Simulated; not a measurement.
# Lattice dynamics of BaAlPb (built on the sites of a database entry of BaAlGe), part 2 of 3

Wanted: phonon frequencies of BaAlPb (built on the sites of a database entry of BaAlGe) and what follows from them.

DFT PBEsol, scalar-relativistic, plane waves, PAW.

So far. Step 3 (Relaxing to small forces for the phonons): The forces vanish by symmetry and the pressure is -0.001 GPa, within the tolerances set. The cell now holds 32.48 Å³/atom. The relaxed cell has a = 4.722, c = 5.046 Å (conventional setting).

The structure was built from a prototype and need not be the compound's stable phase.

**4. Zone-centre response**

The zone centre comes first: it holds the modes that light can see, as far as symmetry allows. No field response is asked, since the mesh shows no gap.

input.yaml reads:

```yaml
crystal:
  lattice:
    - [4.7220077794, -3.0509e-06, 0.0]
    - [-2.3610012475, 4.0893802192, 0.0]
    - [0.0, 0.0, 5.0455707787]
  atoms:
    - { symbol: Ba, position: [0.0, 0.0, 0.0] }
    - { symbol: Al, position: [0.6666666667, 0.3333333333, 0.5] }
    - { symbol: Pb, position: [0.3333333333, 0.6666666667, 0.5] }
kpoints:
  mp_grid: { grid: [10, 10, 8] }
hamiltonian:
  xc: pbesol
scf:
  occupations: { method: methfessel_paxton, width: 0.15 }
output:
  eigenvalues: true
phonons:
  method: dfpt
```

Command:

```
> dft run input.yaml --threads 8 --pin off --max-ram 14336MiB --backend cpu --events-out ev --progress --plain --runs-dir out
```

Numbers of over 12 decimals in the logs are rounded to 6 here.

The program printed:

```text
[...]
Crystal: 3 atoms, lattice volume = 97.430 Å³
Basis set: ecut = 420 eV, 1907 PW (Γ), exchange–correlation on 64×64×72 points (8 copies of the dense FFT grid, shifted against one another)
Bands: 18, of which v1, the nominal top of the filled ones, is band 14 counted from 1 (13 counted from 0)
Symmetry: 12 space group operations
k-points: 227 of 800 (irreducible under 2 space group operations, time reversal used)
[...]
SCF iter   1: F=—  HF=-18143.117052 eV  |F-HF|=—  |Δ(HF+E_count)|=         —  Δρ=2.96e-3  dr2=2.92e-2  ethr=1.77e-3  ⟨swp⟩=7.5  Hψ=24961  notcnv=0
[...]
SCF iter  10: F=-18143.105923 eV  HF=-18143.105923 eV  |F-HF|=1.09e-11  |Δ(HF+E_count)|=  6.55e-11  S|Δr|=    0.00e0  Δρ=9.07e-8  dr2=8.20e-12  ethr=1.00e-12  ⟨swp⟩=5.3  Hψ=24228  notcnv=0
SCF 1 converged in 10 iterations: F = -18143.105923 eV  dr2 = 8.20e-12
[...]
DFPT response loops at Γ: preconditioner auto → Kerker (q_TF=auto, 2.203 Å⁻¹) (partly filled bands, converged f_vac=0.000); β = 1.00, the filter's whole step (`scf.mixing.beta` (0.50) is not read by the response loops under this deck's `scf.mixing.preconditioner`; to damp them name `kerker` or `kerker_dos`, under which they read `scf.mixing.beta`, and type it under 1.00, their step now; both keys bind the ground state too); Broyden in place of MSR1
SCF converged after 10 iterations
[...]
Free energy (F): -18143.105923 eV
[...]
Internal energy: -18143.105809 eV  (E = F + TS)
E sigma→0 (E₀):  -18143.105895 eV
Entropy (-TS):   -0.000114 eV (-0.038 meV/atom)
Fermi energy:    8.304434 eV
[...]
--- Band table (eV; the first three rows and the last of 227) ---
  k-point 0: bands = [... 10 lower, 7.0941, 7.1669, 7.1669, 7.3260, 8.4819, 10.8623, 10.8623, 11.6203]
  k-point 1: bands = [... 10 lower, 6.5872, 7.2181, 7.2181, 7.3508, 8.9682, 10.3651, 10.3651, 11.7748]
  k-point 2: bands = [... 10 lower, 5.7918, 7.3534, 7.3534, 7.4684, 9.7702, 9.8164, 9.8164, 11.1485]
  k-point 226: bands = [... 10 lower, 3.0975, 5.3427, 7.2588, 8.5819, 9.7352, 10.6490, 11.2616, 12.2513]
--- Phonons (Γ-DFPT): 6 representative perturbations + reference, on 227 of 800 k-points (Σ response iterations 18) ---
  k mesh reduced under 2 symmetry operations, with k and −k counted as one. Each operation leaves every solved perturbation unchanged. A smaller set is not used because it would not reduce the number of displacements times k-points to solve
  ASR residual: 6.850e-5 → 0.000e0 eV/Å²; symmetrization residual: 7.266e-5 eV/Å²
  ASR residual per site (eV/Å²): 1.75e-5 1.32e-5 6.85e-5
  Γ frequencies (cm⁻¹): -71.11 0.00 0.00 0.00 84.96 84.96 99.92 277.00 277.00
  non-analytic LO–TO correction: not included (Born effective charges unavailable; polar crystals: no LO–TO splitting at Γ)
```

Elapsed: 20 s, on 8 threads of Intel Xeon 6975P-C (Granite Rapids), shared host; peak memory 1.9 GiB.

Reading the cycles: dr2 is the Hartree energy of the density residual (eV), the measure of convergence; HF is the Harris–Foulkes estimate of the energy, which meets the free energy F at convergence.

Numbers from this step:

```yaml
sum_rule_residual_before_enforcement: 6.85e-5 eV/Å²
point_group: -6m2
highest_optical_mode_at_the_zone_centre_no_lo_to_term: 277 cm⁻¹
lowest_optical_zone_centre_mode: -71.11 cm⁻¹
```

Patterns of degenerate modes are one choice out of their space. Modes at Γ, with each element's share of the kinetic energy (negative means imaginary):

```
mode  frequency (cm⁻¹)  symmetry  Ba %  Al %  Pb %
   1             -71.1      A2''     5    71    24
   2               0.0  acoustic    37     7    56
   3               0.0  acoustic    37     7    56
   4               0.0  acoustic    37     7    56
   5              85.0        E'    63     2    35
   6              85.0        E'    63     2    35
   7              99.9      A2''    58    22    20
   8             277.0        E'     0    90     9
   9             277.0        E'     0    90     9
```

Displacements in mode 1 (-71.1 cm⁻¹), the largest set to 1:
```
Ba1  0.00  0.00  0.12
Al2  0.00  0.00  1.00
Pb3  0.00  0.00 -0.21
```

Displacements in mode 5 (85.0 cm⁻¹), the largest set to 1:
```
Ba1 -0.03  1.00  0.00
Al2  0.01 -0.43  0.00
Pb3  0.02 -0.61  0.00
```

Before it was imposed, the acoustic sum rule was missed by 6.8e-5 eV/Å². Small misses are needed for a sound result but don't prove that mesh and cutoff are converged. The lowest optical mode is imaginary, 71.1i cm⁻¹, so the energy falls along it.

**5. Phonons on a q mesh**

Stability and thermal properties need the whole zone. Linear response on a 2×2×2 q mesh gives force constants as far as a supercell of that size would.

input.yaml: that of step 4 with these lines changed.

```diff
@@ -19 +19,9 @@
   method: dfpt
+  qmesh: [2, 2, 2]
+  temperatures: { t_max: 1000, t_step: 50 }
+  qpath:
+    path:
+      - [[0.0, 0.0, 0.0], [0.5, 0.0, 0.0], [0.33333333, 0.33333333, 0.0], [0.0, 0.0, 0.0], [0.0, 0.0, 0.5], [0.5, 0.0, 0.5], [0.33333333, 0.33333333, 0.5], [0.0, 0.0, 0.5]]
+      - [[0.5, 0.0, 0.5], [0.5, 0.0, 0.0]]
+      - [[0.33333333, 0.33333333, 0.5], [0.33333333, 0.33333333, 0.0]]
+    npoints: 10
```

The program printed:

```text
[...]
Crystal: 3 atoms, lattice volume = 97.430 Å³
Basis set: ecut = 420 eV, 1907 PW (Γ), exchange–correlation on 64×64×72 points (8 copies of the dense FFT grid, shifted against one another)
Bands: 18, of which v1, the nominal top of the filled ones, is band 14 counted from 1 (13 counted from 0)
Symmetry: 12 space group operations
k-points: 70 of 800 (time reversal used)
[...]
SCF iter   1: F=—  HF=-18143.117084 eV  |F-HF|=—  |Δ(HF+E_count)|=         —  Δρ=2.96e-3  dr2=2.91e-2  ethr=1.77e-3  ⟨swp⟩=7.5  Hψ=7677  notcnv=0
[...]
SCF iter  10: F=-18143.105923 eV  HF=-18143.105923 eV  |F-HF|=7.28e-12  |Δ(HF+E_count)|=  3.27e-11  S|Δr|=    0.00e0  Δρ=9.42e-8  dr2=9.52e-12  ethr=1.00e-12  ⟨swp⟩=5.3  Hψ=7452  notcnv=0
SCF 1 converged in 10 iterations: F = -18143.105923 eV  dr2 = 9.52e-12
[...]
phonons: the bands overlap, so this run is a metal and interpolates without the dipole-dipole term. If the crystal is really an insulator or semiconductor, its LO-TO splitting is missing
NSCF: frozen V_eff on 70 k-points
[...]
DFPT response loops at q = (0, 0, 0) (fractional): preconditioner auto → Kerker (q_TF=auto, 2.203 Å⁻¹) (partly filled bands, converged f_vac=0.000); β = 1.00, the filter's whole step (`scf.mixing.beta` (0.50) is not read by the response loops under this deck's `scf.mixing.preconditioner`; to damp them name `kerker` or `kerker_dos`, under which they read `scf.mixing.beta`, and type it under 1.00, their step now; both keys bind the ground state too); Broyden in place of MSR1
[...]
SCF converged after 10 iterations
[...]
Free energy (F): -18143.105923 eV
[...]
Internal energy: -18143.105809 eV  (E = F + TS)
E sigma→0 (E₀):  -18143.105895 eV
Entropy (-TS):   -0.000114 eV (-0.038 meV/atom)
Fermi energy:    8.304434 eV
[...]
--- Band table (eV; the first three rows and the last of 70) ---
  k-point 0: bands = [... 10 lower, 7.0941, 7.1669, 7.1669, 7.3260, 8.4819, 10.8623, 10.8623, 11.6204]
  k-point 1: bands = [... 10 lower, 6.5872, 7.2181, 7.2181, 7.3508, 8.9682, 10.3651, 10.3651, 11.7748]
  k-point 2: bands = [... 10 lower, 5.7918, 7.3534, 7.3534, 7.4684, 9.7702, 9.8164, 9.8164, 11.1485]
  k-point 69: bands = [... 10 lower, 2.7921, 5.6363, 7.1808, 7.7992, 10.6548, 11.2612, 11.9521, 12.4151]
--- Phonons (Γ-DFPT): 6 representative perturbations + reference (Σ response iterations 18) ---
  ASR residual: 5.549e-5 → 0.000e0 eV/Å²; symmetrization residual: 4.665e-6 eV/Å²
  ASR residual per site (eV/Å²): 1.78e-5 1.09e-5 5.55e-5
  Γ frequencies (cm⁻¹): -71.11 0.00 0.00 0.00 84.96 84.96 99.92 277.00 277.00
--- Phonons (arbitrary-q DFPT): 4 irreducible q on the 2×2×2 mesh ---
  q = [0.0000, 0.0000, 0.0000] (star 1, of the zone-centre solve; hermiticity 1.26e-6, symmetrization 1.42e-7): -71.11 -0.00 0.00 0.00 84.96 84.96 99.92 277.00 277.00
  q = [0.0000, 0.0000, -0.5000] (star 1, 6 solved perturbations in 990 linear systems a pass and spin channel, the states on 260 of 800 k-point pairs; hermiticity 1.47e-6, symmetrization 4.39e-7): -88.38 51.19 51.19 62.33 73.31 73.31 89.26 275.99 275.99
[...]
sum rule: each row above includes the acoustic sum rule's correction from the zone centre's row sums; it moved no ω² by more than (0.33 cm⁻¹)²
  mesh force constants: q→R imaginary residual 1.60e-17; ASR residual 5.549e-5 → 0.000e0 eV/Å²; symmetrization residual 7.105e-15 eV/Å²
  interpolated dispersion: 93 rows × 9 modes
  density of states and harmonic sums: on the 16×16×12 q-mesh, interpolated from the force constants of a 2×2×2 supercell (no non-analytic term)
  largest difference from the sums on the solved wave vectors: F 1.04e-1 eV, S 1.36e-4 and C_V 3.23e-5 eV/K
  zero-point energy: 0.058710 eV/cell   skipped modes (ω ≤ 0): 213, of them read as no rigid motion or as one in doubt: 210 (1.000e0 modes/cell left out, lowest -94.24 cm⁻¹)   left out of the sums: 1.11e-1 of the cell's modes: C_V's classical limit lies that fraction below 3 k_B per atom; for a crystal, a wire or a layer, F and S can be off by more, and a phonons.interpolated_qmesh denser along its periods is the remedy for the sampling
```

The job ended after 67 s (8 threads; peak memory 1.6 GiB).

Numbers from this step:

| Item | Value |
| --- | --- |
| sum-rule residual before enforcement | 5.55e-5 eV/Å² |
| lowest frequency on the path | -94.28 cm⁻¹ |
| highest frequency on the path or at a solved wavevector | 277 cm⁻¹ |
| lowest mode on the q mesh (acoustic modes at Γ apart) | -93.69 cm⁻¹ |

Frequencies (cm⁻¹) solved at each irreducible wavevector; negative means imaginary. Frequencies by wavevector, by row:

```
q in reciprocal lattice units  star  mode 1  mode 2  mode 3  mode 4  mode 5  mode 6  mode 7  mode 8  mode 9
                        0 0 0     1   -71.1       0       0       0      85      85    99.9     277     277
                     0 0 -0.5     1   -88.4    51.2    51.2    62.3    73.3    73.3    89.3     276     276
                     0 -0.5 0     3     -60    47.3    49.8      71    74.7    86.2    98.1     269   269.4
                  0 -0.5 -0.5     3   -93.7    28.2    53.5    70.7    75.6    81.1     101   264.9   269.7
```

Interpolated from a 2×2×2 q mesh. The phonon branches at the labelled points (cm⁻¹):

```
    point  branch 1  branch 2  branch 3  branch 4  branch 5  branch 6  branch 7  branch 8  branch 9
        Γ       -71         0         0         0        85        85       100       277       277
  halfway       -67        32        34        62        80        83        95       273       274
        M       -60        47        50        71        75        86        98       269       269
  halfway       -54        42        56        71        74        86        99       265       272
        K       -46        34        63        70        73        85       101       263       272
  halfway       -65        34        40        67        79        84        93       271       274
        Γ       -71         0         0         0        85        85       100       277       277
  halfway       -80        33        33        41        81        81        96       276       276
        A       -88        51        51        62        73        73        89       276       276
  halfway       -91        46        52        64        72        78        96       270       273
        L       -94        28        54        71        76        81       101       265       270
  halfway       -94        26        58        72        78        80        99       262       271
        H       -94        22        61        75        77        83        96       260       272
  halfway       -92        42        54        66        72        79        97       268       273
        A       -88        51        51        62        73        73        89       276       276
jump to L       -94        28        54        71        76        81       101       265       270
  halfway       -78        36        52        73        76        81       100       267       270
        M       -60        47        50        71        75        86        98       269       269
jump to H       -94        22        61        75        77        83        96       260       272
  halfway       -74        28        62        73        75        84        98       262       272
        K       -46        34        63        70        73        85       101       263       272
```

The phonon branches as a text plot (rows in cm⁻¹):

```
    269 |********************************************************
    254 |                                   ***             **
    238 |
    223 |
    207 |
    192 |
    176 |
    161 |
    145 |
    130 |
    115 |
     99 |************** *********   ***************   ***********
     84 |********************************************************
     68 |   *************        ********************************
     53 |  *  *****  *** *      ************* **************
     37 |   ***   *********   ***     **       ***    ****    ***
     22 | **             *** **         *******             **
      6 |**                ***
     -9 |
    -25 |
    -40 |           *
    -56 |     ****** ***                                  **   **
    -71 |*****          *******                         **    *
    -87 |                      *************************    **
         Γ      M   K       Γ     A      L   H      A|L   M|H   K
```

Tetrahedra on a 16×16×12 mesh, mean over bins of 5 cm-1. Interpolated from a 2×2×2 q mesh. The phonon density of states by wavenumber; read off at these points:

wavenumber (cm⁻¹), phonon density of states (1/cm⁻¹/cell) and a bar:
```
      -92      0.031 ####
      -72      0.027 ####
      -58      0.009 #
      -38      0.000 
      -22      0.000 
       -2      0.000 
       12      0.002 
       32      0.058 ########
       38      0.087 ###########
       48      0.048 ######
       52      0.079 ##########
       68      0.023 ###
       72      0.211 ############################
       82      0.110 ###############
       98      0.147 ###################
      102      0.008 #
      118      0.000 
      138      0.000 
      152      0.000 
      172      0.000 
      188      0.000 
      208      0.000 
      222      0.000 
      242      0.000 
      258      0.000 
      272      0.226 ##############################
      278      0.032 ####
```

(Continued in part 3 of 3.)

[Logs are printed without paths, hosts, clocks, repeated set-up lines and the standing remarks that a program may print on its own settings, such as how far it seeks lower states.]

[Hosts, paths, dates, database ids (printed as entryN), source tags and the programs' standing remarks are cut or masked in the printed files.]
